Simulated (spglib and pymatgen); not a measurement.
## MnH6(NCl)2 structure problem

```
CELL_PARAMETERS angstrom
      4.13671    -4.15362     0.00000
      4.13671     4.15362     0.00000
     -0.12414     0.00000     3.82710
ATOMIC_POSITIONS crystal
  Mn 0.99916 0.00084 0.00000
  H  0.39946 0.20304 0.20207
  H  0.79696 0.60054 0.79793
  H  0.35472 0.28578 0.80290
  H  0.71422 0.64528 0.19710
  H  0.58522 0.77528 0.87396
  H  0.22472 0.41478 0.12604
  N  0.74270 0.72606 0.96741
  N  0.27394 0.25730 0.03259
  Cl 0.78301 0.21699 0.50000
  Cl 0.21586 0.78414 0.50000
```

Problem. Compute the reciprocal basis b1, b2, b3 (a_i·b_j = 2π δ_ij).

Solution. rows in 1/Å:
```
 0.7594  -0.7563   0.0246
 0.7594   0.7563   0.0246
 0.0000   0.0000   1.6418
```

Zone volume 1.886 Å⁻³.

Problem. Reduce the Γ-centred 8×8×12 Monkhorst–Pack mesh by symmetry and time reversal: how many points are left?

Solution. 222 of 768.

Structure: Materials Project mp-1221677, relaxed with DFT. By spglib and pymatgen, symprec 0.01 Å.
